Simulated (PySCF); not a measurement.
Gas-phase reaction: 3 SiF₃ + H = SiHF + 2 SiF₄

Computed with PySCF and rigid-rotor harmonic-oscillator thermochemistry at 1 bar. † marks an energy on the PBE0/def2-TZVP geometry and frequencies; other levels use their own. MP2 and CCSD(T) freeze the core. Open shells (unrestricted): SiF₃ (multiplicity 2), H (multiplicity 2); the rest are closed-shell singlets. SiHF: computed as isolated molecules; such fragments, hydroxides, amides, oligomers or adducts are transient or little studied in the gas. MP2 isn't extrapolated to the basis-set limit. CCSD(T) isn't extrapolated to the basis-set limit.

```
level              ΔH°(298 K), kJ
-----------------  --------------
BLYP/def2-TZVP†               ___
CCSD(T)/def2-SVP†            -601
M06-2X/def2-TZVP†             ___
MP2/def2-SVP†                -564
MP2/def2-TZVPP†              -568
PBE/def2-SVP                  ___
PBE/def2-TZVP†                ___
PBE0/def2-SVP†               -555
```

**Question.** Some entries are withheld; supply them.

**Answer.** 
- BLYP/def2-TZVP†, ΔH°(298 K), kJ: -549
- M06-2X/def2-TZVP†, ΔH°(298 K), kJ: -574
- PBE/def2-SVP, ΔH°(298 K), kJ: -536
- PBE/def2-TZVP†, ΔH°(298 K), kJ: -528
